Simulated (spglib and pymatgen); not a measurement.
# Rb2MnS2 in Ibam

Space group Ibam (No. 72); a = 7.090 Å, b = 13.247 Å, c = 6.390 Å, α = β = γ = 90.00°

```tsv
atom	site	symmetry	x	y	z
Rb	8j	..m	0.3392	0.1479	0.0000
Mn	4a	222	0.0000	0.0000	0.2500
S	8j	..m	0.3152	0.4005	0.0000
```

Expand the sites to the full conventional cell.

20 atoms, in fractional coordinates:

```json
[
 {"atom": "Rb", "x": "0.1608", "y": "0.3521", "z": "0.5000"},
 {"atom": "Rb", "x": "0.1608", "y": "0.6479", "z": "0.0000"},
 {"atom": "Rb", "x": "0.3392", "y": "0.1479", "z": "0.0000"},
 {"atom": "Rb", "x": "0.3392", "y": "0.8521", "z": "0.5000"},
 {"atom": "Rb", "x": "0.6608", "y": "0.1479", "z": "0.5000"},
 {"atom": "Rb", "x": "0.6608", "y": "0.8521", "z": "0.0000"},
 {"atom": "Rb", "x": "0.8392", "y": "0.3521", "z": "0.0000"},
 {"atom": "Rb", "x": "0.8392", "y": "0.6479", "z": "0.5000"},
 {"atom": "Mn", "x": "0.0000", "y": "0.0000", "z": "0.2500"},
 {"atom": "Mn", "x": "0.0000", "y": "0.0000", "z": "0.7500"},
 {"atom": "Mn", "x": "0.5000", "y": "0.5000", "z": "0.2500"},
 {"atom": "Mn", "x": "0.5000", "y": "0.5000", "z": "0.7500"},
 {"atom": "S", "x": "0.1848", "y": "0.0995", "z": "0.5000"},
 {"atom": "S", "x": "0.1848", "y": "0.9005", "z": "0.0000"},
 {"atom": "S", "x": "0.3152", "y": "0.4005", "z": "0.0000"},
 {"atom": "S", "x": "0.3152", "y": "0.5995", "z": "0.5000"},
 {"atom": "S", "x": "0.6848", "y": "0.4005", "z": "0.5000"},
 {"atom": "S", "x": "0.6848", "y": "0.5995", "z": "0.0000"},
 {"atom": "S", "x": "0.8152", "y": "0.0995", "z": "0.0000"},
 {"atom": "S", "x": "0.8152", "y": "0.9005", "z": "0.5000"}
]
```

The structure is the DFT-relaxed one (GGA, GGA+U or r2SCAN) of Materials Project entry mp-8714. Analysis: spglib and pymatgen, 0.01 Å.
